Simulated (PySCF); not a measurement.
PySCF input file for C5H6O2, SMILES O1[C@@H](C=C1)OC=C, SMD-ωB97X/def2-SVP. The structure is a stationary point at ωB97X-D3(BJ)/def2-SVP. The structure was generated by enumeration; whether it is a known compound was not checked. The values are those of a single conformer.

```python
import numpy as np
from pyscf import gto, scf, dft
from pyscf.solvent import smd

mol = gto.M(
    atom='''
    C    -2.29081672    0.00261786    0.66848766
    C    -1.63745292    1.02737229    0.11796620
    O    -0.31107983    1.07678816   -0.20315964
    C     0.50619173    0.10809862    0.32965568
    C     1.94864382    0.12606682   -0.11593342
    C     1.71362012   -1.09033584   -0.62294531
    O     0.37399315   -1.20807834   -0.31752483
    H    -1.81615900   -0.95853849    0.87784784
    H    -3.35456312    0.11392392    0.88729406
    H    -2.12483156    1.97046349   -0.14642615
    H     0.31646491   -0.02516679    1.40994986
    H     2.78436768    0.81238592   -0.01177213
    H     2.25029816   -1.90566527   -1.11480251
    ''',
    basis='def2-SVP',
    charge=0,
    spin=0,
    max_memory=1600,
    verbose=3,
)
mf = dft.RKS(mol, xc='wb97x').density_fit(auxbasis='def2-universal-jkfit')
mf.grids.level = 3
mf.conv_tol = 1e-9
mf.max_cycle = 100
mf.kernel()
res = {}
for name in ['water', 'benzene', 'methanol']:
    s = mf.SMD()
    s.with_solvent.solvent, s.with_solvent.sasa_ng = name, 194
    s.kernel(mf.make_rdm1())
    res[name] = (s.e_tot, s.with_solvent.get_cds(), s.dip_moment(), s.mo_energy, s.converged)
    print(f'SMD {name}: dG(solv) = {(s.e_tot - mf.e_tot) * 627.509474:.3f} kcal/mol, of which CDS {res[name][1] * 627.509474:.3f}')
```

It prints:

```
converged SCF energy = -344.13636872771
converged SCF energy = -344.140612846599
Dipole moment(X, Y, Z, Debye):  1.07729,  0.24662,  1.07935
SMD water: dG(solv) = -2.663 kcal/mol, of which CDS 4.878
converged SCF energy = -344.142518988947
Dipole moment(X, Y, Z, Debye):  0.90603,  0.16468,  0.79672
SMD benzene: dG(solv) = -3.859 kcal/mol, of which CDS -1.597
converged SCF energy = -344.143271157683
Dipole moment(X, Y, Z, Debye):  1.06882,  0.24223,  1.06236
SMD methanol: dG(solv) = -4.331 kcal/mol, of which CDS 2.970
```

Self-consistency was reached.
